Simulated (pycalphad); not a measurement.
Source of the numbers: pycalphad with the COST 507 light-alloy database (1999); pressure 1 atm. The data set is of 1999 and partly superseded. Kinetics are ignored, which matters at the lower temperatures.

Molar enthalpy of Mg-6.54Al-1.09Li (at.%) in equilibrium (SER reference):

```tsv
T (°C)	H (kJ/mol)	phases
777	29.81	liquid
737	28.44	liquid
697	27.08	liquid
657	25.72	liquid
637	25.04	liquid
617	24.37	liquid
577	18.13	hcp + liquid
537	15.19	hcp + liquid
497	13.45	hcp
477	12.85	hcp
457	12.25	hcp
417	11.08	hcp
377	9.92	hcp
337	8.78	hcp
297	7.63	hcp + ALMG_GAMMA
257	6.33	hcp + ALMG_GAMMA
217	4.95	hcp + ALMG_GAMMA + ALLI
177	3.63	hcp + ALMG_GAMMA + ALLI
137	2.41	hcp + ALMG_GAMMA + ALLI
97	1.26	hcp + ALMG_GAMMA + ALLI
```

Cooling from 617 °C to 497 °C, across the freezing range, releases 10.9 kJ/mol, or 450 J/g. The slope is 33 J/(mol K) in the liquid and 30 J/(mol K) just below the solidus, where it includes any heat of precipitation. Liquidus 610 °C, solidus 511 °C. Changes were sought between steps of 20 K, so a narrower field can be missed.

Database names, with the compositions (at.%) that they take in these runs: ALMG_GAMMA: Mg 59 Al 41; ALLI: Al 51 Li 49.
